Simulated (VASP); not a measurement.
# A VASP study of MnS (r2SCAN): structure first, properties next, part 2 of 4

What structure and properties does r2SCAN give MnS, and how near are they to the measured ones? The start is a cell from a database of measured crystal structures.

VASP 6.6.1, plane waves and PAW; the level of theory is named at each step.

Still holding for the runs below: The cell holds one magnetic atom, so no antiferromagnetic order fits into it. Experiment finds antiferromagnetic order in this phase (below 150 K, arxiv:1108.4537), so this ferromagnetic run describes another state. The k-mesh is coarse for a metal.

So far, moment of the cell, from the last line of the log (μB): step 2 (relaxing cell and atoms (r2SCAN)) 4.97.

The database entry behind the starting cell differs from later determinations by our own check (an axis about 0.2 % short against later determinations), so it need not match the best structure at ambient conditions.

**3. Density, ELF and potential (r2SCAN)**

Level of this step: r2SCAN, spin-polarised from a ferromagnetic start (one magnetic atom a cell); plane waves and PAW (Mn_pv, S) (VASP).

A single point on the relaxed cell gives a clean self-consistent state, with density, ELF and potential written out.

File INCAR:

```
SYSTEM = MnS
PREC = Accurate
ENCUT = 400
EDIFF = 1E-06
NELM = 100
ISMEAR = 0
SIGMA = 0.05
LREAL = .FALSE.
ALGO = Normal
METAGGA = R2SCAN
LASPH = .TRUE.
NBANDS = 16
ISPIN = 2
MAGMOM = 4 0
LMAXMIX = 4
LORBIT = 11
LWAVE = .FALSE.
LCHARG = .TRUE.
ISIF = 2
LELF = .TRUE.
LVHAR = .TRUE.
```

File POSCAR:

```
MnS
1.0
    0.0000000000      2.6026165196      2.6026165196
    2.6026165196      0.0000000000      2.6026165196
    2.6026165196      2.6026165196      0.0000000000
Mn S
1 1
Direct
    0.0000000000      0.0000000000      0.0000000000
    0.5000000000      0.5000000000      0.5000000000
```

File KPOINTS:

```
Automatic mesh
0
Gamma
7 7 7
0 0 0
```

The projector-augmented-wave data sets are Mn_pv and S (PBE family, release 64).

The run is started by

```bash
$ mpirun -np 2 vasp_std
```

The program printed:

```text
[banner, memory and clock lines left out]
running    2 mpi-ranks, on    1 nodes
 distrk:  each k-point on    2 cores,    1 groups
 distr:  one band on    1 cores,    2 groups

 POSCAR found type information on POSCAR MnS
 POSCAR found :  2 types and       2 ions
 [... a notice as in an earlier step ...]

 LDA part: xc-table for (None), standard interpolation
 POSCAR, INCAR and KPOINTS ok, starting setup
 FFT: planning ... GRIDC
 FFT: planning ... GRID_SOFT
 FFT: planning ... GRID
 WAVECAR not read
 entering main loop
       N       E                     dE             d eps       ncg     rms          rms(c)
DAV:   1     0.113874304910E+03    0.11387E+03   -0.95288E+03  1304   0.104E+03
DAV:   2    -0.236271742956E+02   -0.13750E+03   -0.13120E+03  1440   0.300E+02
DAV:   3    -0.290666596043E+02   -0.54395E+01   -0.54194E+01  1568   0.674E+01
DAV:   4    -0.291303617394E+02   -0.63702E-01   -0.63697E-01  1464   0.753E+00
DAV:   5    -0.291317260489E+02   -0.13643E-02   -0.13643E-02  1560   0.110E+00    0.120E+01
DAV:   6    -0.247505416469E+02    0.43812E+01   -0.12490E+01  1296   0.433E+01    0.147E+01
DAV:   7    -0.248815811400E+02   -0.13104E+00   -0.93116E-01  1280   0.102E+01    0.831E+00
DAV:   8    -0.248722129921E+02    0.93681E-02   -0.13154E-01  1328   0.496E+00    0.466E+00
DAV:   9    -0.248764221418E+02   -0.42091E-02   -0.75848E-02  1400   0.325E+00    0.868E-01
DAV:  10    -0.248752799608E+02    0.11422E-02   -0.19468E-02  1336   0.180E+00    0.262E-01
DAV:  11    -0.248756325836E+02   -0.35262E-03   -0.10600E-03  1312   0.320E-01    0.151E-01
DAV:  12    -0.248756766451E+02   -0.44061E-04   -0.11973E-04  1480   0.150E-01    0.735E-02
DAV:  13    -0.248757019094E+02   -0.25264E-04   -0.19663E-05  1480   0.493E-02    0.485E-02
DAV:  14    -0.248757191284E+02   -0.17219E-04   -0.67349E-06  1408   0.276E-02    0.144E-02
DAV:  15    -0.248757214153E+02   -0.22869E-05   -0.31054E-06  1336   0.146E-02    0.614E-03
DAV:  16    -0.248757235822E+02   -0.21669E-05   -0.40354E-07   640   0.486E-03    0.152E-03
DAV:  17    -0.248757234378E+02    0.14441E-06   -0.30314E-08   640   0.178E-03
   1 F= -.24875723E+02 E0= -.24875242E+02  d E =-.962060E-03  mag=     4.9651
```

Run time: 92 s. Hardware: 2 MPI ranks of AMD EPYC 7R43, shared host; peak memory 0.2 GiB.

From OUTCAR (step 3):

```text
  LATTYP: Found a face centered cubic cell.
 ALAT       =     5.2052330392

The static configuration has the point symmetry O_h .

 Found     20 irreducible k-points:

   ENCUT  =  400.0 eV  29.40 Ry    5.42 a.u.   6.00  6.00  6.00*2*pi/ulx,y,z

   NELECT =      19.0000    total number of electrons

 E-fermi :   6.6501

 spin component 1
 k-point     1 :       0.0000    0.0000    0.0000
  band No.  band energies     occupation
    ...
      8       2.6935      1.00000
      9       2.6935      1.00000
     10       4.6110      1.00000
     11       4.6111      1.00000
     12       4.6111      1.00000
     13       8.7836      0.00000
     14      15.4944      0.00000
     15      15.4944      0.00000
     16      15.4944      0.00000

 k-point     2 :       0.1429    0.0000    0.0000
  band No.  band energies     occupation
    ...
      8       2.7120      1.00000
      9       2.7120      1.00000
     10       3.8158      1.00000
     11       5.1288      1.00000
     12       5.1288      1.00000
     13       9.8923      0.00000
     14      14.2364      0.00000
     15      15.2758      0.00000
     16      15.2758      0.00000

 k-point     3 :       0.2857    0.0000    0.0000
  band No.  band energies     occupation
    ...
      8       2.9032      1.00000
      9       2.9032      1.00000
     10       3.4693      1.00000
     11       5.9912      1.00000
     12       5.9913      1.00000
     13      10.5225      0.00000
     14      13.6903      0.00000
     15      13.6904      0.00000
     16      14.1941      0.00000

 k-point     4 :       0.4286    0.0000    0.0000
  band No.  band energies     occupation
    ...
      8       3.0659      1.00000
      9       3.0660      1.00000
     10       3.5176      1.00000
     11       6.6114      0.86277
     12       6.6115      0.86260
     13       9.9119      0.00000
     14      12.4893      0.00000
     15      12.4893      0.00000
     16      15.4440      0.00000

  Total        0.0107283      0.0107283      0.0107283      0.0000000      0.0000000      0.0000000
  in kB        0.4875058      0.4875058      0.4875058      0.0000000      0.0000000      0.0000000
  external PRESSURE =       0.4875058 kB  Pullay stress =       0.0000000 kB

  energy-cutoff  :      400.00
  volume of cell :       35.26
      direct lattice vectors                 reciprocal lattice vectors
     0.000000000  2.602616520  2.602616520    -0.192114357  0.192114357  0.192114357
     2.602616520  0.000000000  2.602616520     0.192114357 -0.192114357  0.192114357
     2.602616520  2.602616520  0.000000000     0.192114357  0.192114357 -0.192114357

 POSITION                                       TOTAL-FORCE (eV/Angst)
 -----------------------------------------------------------------------------------
      0.00000      0.00000      0.00000         0.000000      0.000000      0.000000
      2.60262      2.60262      2.60262         0.000000      0.000000      0.000000
 -----------------------------------------------------------------------------------
    total drift:                                0.000000     -0.000000     -0.000000

  FREE ENERGIE OF THE ION-ELECTRON SYSTEM (eV)
  ---------------------------------------------------
  free  energy   TOTEN  =       -24.8757234378 eV

  energy  without entropy=      -24.8747613773  energy(sigma->0) =      -24.87524241

[... 8 parts as in an earlier step ...]

[... 8 further parts left out ...]
```

With spin, VASP writes an ELF for each channel.

Numbers from this step:

```yaml
scf_cycles: 17
pressure: 0.04875 GPa
```

Valence electrons inside each PAW sphere by angular momentum. Sphere charges, by row:

| atom | s (e) | p (e) | d (e) | tot (e) |
| --- | --- | --- | --- | --- |
| Mn1 | 0.22 | 6.162 | 4.899 | 11.28 |
| S2 | 1.31 | 2.477 | 0 | 3.787 |

Spin density in the ac plane of the conventional cell at fractional y = 0.000, with atoms of Mn and S within 0.2 Å of it.

Values in e/Å³, 13 rows by 14 columns, each cell a mean:
```
4.6 1.9 0.3 0.0 0.0 0.0 0.0 0.0 0.0 0.0 0.0 0.1 0.9 3.5
1.0 0.4 0.1 0.0 0.0 0.0 0.0 0.0 0.0 0.0 0.0 0.1 0.2 0.8
0.1 0.1 0.0 0.0 0.0 0.0 0.0 0.0 0.0 0.0 0.0 0.0 0.1 0.1
0.0 0.0 0.0 0.0 0.0 0.0 0.1 0.1 0.1 0.0 0.0 0.0 0.0 0.0
0.0 0.0 0.0 0.0 0.1 0.2 0.6 0.8 0.4 0.1 0.0 0.0 0.0 0.0
0.0 0.0 0.0 0.0 0.1 0.8 3.3 4.2 1.7 0.3 0.0 0.0 0.0 0.0
0.0 0.0 0.0 0.0 0.1 1.2 4.8 6.1 2.5 0.4 0.1 0.0 0.0 0.0
0.0 0.0 0.0 0.0 0.1 0.5 1.9 2.5 1.0 0.2 0.0 0.0 0.0 0.0
0.0 0.0 0.0 0.0 0.0 0.1 0.2 0.3 0.2 0.1 0.0 0.0 0.0 0.0
0.0 0.0 0.0 0.0 0.0 0.0 0.0 0.0 0.0 0.0 0.0 0.0 0.0 0.0
0.2 0.1 0.1 0.0 0.0 0.0 0.0 0.0 0.0 0.0 0.0 0.0 0.1 0.2
2.2 0.9 0.2 0.0 0.0 0.0 0.0 0.0 0.0 0.0 0.0 0.1 0.4 1.7
6.0 2.5 0.3 0.1 0.0 0.0 0.0 0.0 0.0 0.0 0.0 0.1 1.1 4.6
```
Columns run along a (5.2 Å), rows up along c (5.2 Å), edges of the conventional cell, whose origin can differ from the input's. Atoms in or near the plane, at fractional coordinates: Mn at (0.00, 0.00), Mn at (0.50, 0.50), S at (0.50, 0.00), S at (0.00, 0.50).

Valence density in the ac plane of the conventional cell at fractional y = 0.000, with atoms of Mn and S within 0.2 Å of it. It is the smooth field of the valence electrons, not physical close to the nuclei.

Ten steps, logarithmic in the rise over the least value, from '0' (0 e/Å³) to '9' (15 e/Å³), each cell a mean:
```
97312433432258
64101344321025
21000122210001
22100011100012
43210255310134
34311589731243
04322699841342
44311478621234
33100133200123
21000111100011
31001233210012
75212344431147
98413431432269
```
Columns run along a (5.2 Å), rows up along c (5.2 Å), edges of the conventional cell, whose origin can differ from the input's. Atoms in or near the plane, at fractional coordinates: Mn at (0.00, 0.00), Mn at (0.50, 0.50), S at (0.50, 0.00), S at (0.00, 0.50).

ELF of up spins in the ac plane of the conventional cell at fractional y = 0.000, with atoms of Mn and S within 0.2 Å of it. It is the smooth field of the valence electrons, not physical close to the nuclei.

Ten even steps from '0' (0.04) to '9' (0.83), each cell a mean:
```
02228976995121
22126999983122
21113577641011
76411122110256
99831222211699
69951211222897
48951200222896
89941222222799
99621122111589
43201233320134
21114899862112
22127998994122
02228964895120
```
Columns run along a (5.2 Å), rows up along c (5.2 Å), edges of the conventional cell, whose origin can differ from the input's. Atoms in or near the plane, at fractional coordinates: Mn at (0.00, 0.00), Mn at (0.50, 0.50), S at (0.50, 0.00), S at (0.00, 0.50).

In this run the pressure is 0.05 GPa, small enough to go on.

(Part 2 of 4 ends here.)

[Lines on the potential files, build, host, timing and source positions are cut from VASP's logs without a mark.]

[Logs are printed without paths, hosts, clocks, repeated set-up lines and the standing remarks that a program may print on its own settings, such as how far it seeks lower states.]

[Hosts, paths, dates, database ids (printed as entryN), source tags and the programs' standing remarks are cut or masked in the printed files.]

[A measured line is paired with the nearest computed mode of its activity, which favours agreement.]

[In band tables of VASP the shares of atoms and orbitals are scaled to a sum of 1 inside the atoms' spheres.]
